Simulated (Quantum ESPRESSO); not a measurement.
**How field gradients follow strain in Ca$_{2}$H$_{3}$Br (P-3m1)**

```yaml
crystal:
  lattice:
    - [3.90294, 0.00000, 0.00000]
    - [-1.95147, 3.38005, 0.00000]
    - [0.00000, 0.00000, 6.85353]
  atoms:
    - { symbol: Ca, position: [0.66667, 0.33333, 0.18468] }
    - { symbol: Ca, position: [0.33333, 0.66667, 0.81532] }
    - { symbol: H, position: [0.66667, 0.33333, 0.85151] }
    - { symbol: H, position: [0.33333, 0.66667, 0.14849] }
    - { symbol: H, position: [0.00000, 0.00000, 0.00000] }
    - { symbol: Br, position: [0.00000, 0.00000, 0.50000] }
```
The cell was made here from a computed Materials Project entry: atoms relaxed in the unchanged cell (PBE without dispersion, pw.x of a modified build of Quantum ESPRESSO, symmetry kept). The parent is Ca2H3Br in P-3m1; whether this form has been observed was not checked. Stability against distortions was not tested.

The last row's change in full: strained by +2 % along the unique axis and by -1 % across it, atoms relaxed (PBE, pw.x of Quantum ESPRESSO); the other rows go along the same path.

Method: field gradients by a PBE PAW density (pw.x of Quantum ESPRESSO, JTH datasets) with the all-electron reconstruction of Petrilli and co-workers, 30 Ha, k-mesh 7×7×4 through Γ. Values are those of the named site's first atom. Cores are frozen. Against all-electron runs on small test molecules, this scheme's |Vzz| missed by −3 to +1 % on H, −5 % on Br. Ca had no test against all-electron runs.

Unchanged cell: Vzz Ca (a.u.) = 0.169, Vzz H1 (a.u.) = -0.009, Vzz Br (a.u.) = 0.605.

### Question
How do these values move along the path (axial strain (%): -2, +2)?

### Answer
```csv
axial strain (%),Vzz Ca (a.u.),Vzz H1 (a.u.),Vzz Br (a.u.)
-2,0.136,-0.006,0.401
0,0.169,-0.009,0.605
+2,0.197,-0.012,0.806
```

As single numbers, gradients under 0.02 a.u. lie near what cutoff and mesh leave (some 0.003 a.u. in our sweeps); these rows share cutoff and mesh counts, so their differences are steadier.
